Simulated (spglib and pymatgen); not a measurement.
**Ba$_{3}$P$_{2}$: a form to analyse**

Ba3P2: tetragonal, a = 9.8975 Å, b = 9.8975 Å, c = 29.6480 Å, α = 90.00°, β = 90.00°, γ = 90.00°.

### Question
Compute d for (3 -1 -2) and (-2 3 -1) and their interplanar angle.

### Answer
d(3 -1 -2) = 3.062 Å, d(-2 3 -1) = 2.733 Å, angle between normals 138.6°; both lie in the zone [111].

### Question
Give the spacings of the planes (3 -1 -1) and (3 -2 0) and the angle between them.

### Answer
d(3 -1 -1) = 3.113 Å, d(3 -2 0) = 2.745 Å, angle between normals 16.4°; both lie in the zone [-2 -3 -3].

### Question
Compute d for (2 3 -1) and (103) and their interplanar angle.

### Answer
d(2 3 -1) = 2.733 Å, d(103) = 6.993 Å, angle between normals 71.0°; both lie in the zone [9 -7 -3].

The structure is the DFT-relaxed one (GGA, GGA+U or r2SCAN) of Materials Project entry mp-32606. By spglib and pymatgen, symprec 0.01 Å.
